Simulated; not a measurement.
System: CsZnBr2Cl (perovskite-derived) (P4/mmm).

It takes space group P4/mmm (No. 123, tetragonal). Conventional cell: a = 5.378 Å, b = 5.378 Å, c = 5.089 Å, α = 90.00°, β = 90.00°, γ = 90.00°. Nearest to Cs lie 8 Br at 3.70 Å and 4 Cl at 3.80 Å. Zn has 2 Cl at 2.54 Å and 4 Br at 2.69 Å nearest. Nearest to Br lie 2 Zn at 2.69 Å and 4 Cs at 3.70 Å. Nearest to Cl lie 2 Zn at 2.54 Å and 4 Cs at 3.80 Å. It derives from CsZnBr3. Farther neighbours and most contacts between anions are not listed.

```xyz
5
Lattice="5.3777 0.0000 0.0000 0.0000 5.3777 0.0000 0.0000 0.0000 5.0890" Properties=species:S:1:pos:R:3 pbc="T T T"
Cs    0.0000    0.0000    0.0000
Zn    2.6888    2.6888    2.5445
Br    0.0000    2.6888    2.5445
Cl    2.6888    2.6888    0.0000
Br    2.6888    0.0000    2.5445
```

The structure was relaxed with PBE. The runs that relaxed it are not among those shown. Spin-orbit coupling is left out unless a run names it.

Gaps computed with an electronic-structure code without a self-energy: PBE 0.33 eV and HSE06 1.56 eV.

Question: Estimate the G0W0@PBE gap with 4×4×4 mesh, 740 empty bands, screening to 170 eV, PAW set soft_1 files.

About 2.11 eV: on its mesh the run moves the gap from 0.33 eV by +1.78 eV. Among the scalar-relativistic levels given, HSE06 is nearest (−0.55 eV). Bands and cutoff are finite, so the gap is not at the basis limit. The miss can reach some tenths of an eV and take either sign; the mesh is an error of its own. The 4×4×4 mesh is coarse for this cell (its supercell is 20 Å along the shortest edge). The RPA ε∞ on it, from the PBE start, is 5.50 and 7.38; such meshes misread the long-range screening, most where the gap is narrow. A d shell, filled or nearly so, lies near the gap. One-shot GW converges very slowly in bands there, not always from below, and on a semilocal start the gap tends to come out low; starts rich in exact exchange can overshoot instead. The many-body steps are scalar-relativistic: spin-orbit coupling is not in them. The program marks a band-edge row as in doubt, so the gap is less sure than its digits.

Measured cost of this study's runs, whether or not they are used above (CsZnBr2Cl, 5 atoms, k-mesh 4×4×4, cutoff 420 eV), all on 1 × NVIDIA H100 80GB HBM3 (shared by up to 6 runs) with 2 threads of AMD EPYC 7R13 (Zen 3), shared host:

| run | level | empty bands | screening cutoff | frequencies | wall time |
| --- | --- | --- | --- | --- | --- |
| SCF and bands | PBE | – | – | – | 6.6 s |
| G0W0 | PBE | 740 | 170 eV | contour deformation | 43 s |
| SCF and bands | HSE06 | – | – | – | 37 s |

[Paths, hosts, dates, memory and timing lines, banners, echoed tables and standing remarks are left out of the program output.]

[Logs are printed without paths, hosts, clocks, repeated set-up lines and the standing remarks that a program may print on its own settings, such as how far it seeks lower states.]

[Runs of the session that timed out or met a known fault of the program may be left out.]

[Cells called generated may have been cut or substituted from an entry of the Crystallography Open Database or the Materials Project.]

[Hosts, paths, dates, database ids (printed as entryN), source tags and the programs' standing remarks are cut or masked in the printed files.]
